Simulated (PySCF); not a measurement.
Gas-phase reaction: 2 CH2Cl2 ⇌ 4 Cl + C2H4

Method: PySCF energies (xtb for GFN2) plus ideal-gas RRHO corrections (1 bar). Table values come from the NASA 1993 polynomials. Open shells (unrestricted): Cl (multiplicity 2); the rest are closed-shell singlets. GFN2 has no spin-polarisation term. Spin-orbit splitting is ignored; it lowers the true energy and changes the entropy of Cl.

GFN2-xTB gives ΔH°(298 K) = 760.5 kJ.

What does PBE0/def2-TZVP give, and where does the table lie?

PBE0/def2-TZVP: 752.4 kJ. Table: 728.5 kJ.
